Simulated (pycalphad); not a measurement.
Source of the numbers: pycalphad with the COST 507 light-alloy database (1999); pressure 1 atm. The database dates from 1999; later assessments differ in places, in temperatures and in the compounds included. Amounts are mole fractions of atoms.

Problem. Give the equilibrium state of Al-2.01Mg-1.74Cu (at.%) at 750 K.

Solution. fcc, fraction 1.000, with 2.0 Mg, 1.7 Cu at.%; ALCU_THETA, fraction 0.000, with no Mg, 32.4 Cu at.%.

Problem. Give the equilibrium state of Al-2.01Mg-1.74Cu (at.%) at 550 K.

Solution. fcc, fraction 0.937, with 0.50 Mg, 0.16 Cu at.%; SPHASE, fraction 0.062, with 25.0 Mg, 25.0 Cu at.%; ALCU_THETA, fraction 0.001, with no Mg, 33.2 Cu at.%.

Database names, with the compositions (at.%) that they take in these runs: ALCU_THETA: Al 67 Cu 32; SPHASE: Al 50 Mg 25 Cu 25. An entry "none" or "no" means that the model of the phase leaves that element out.
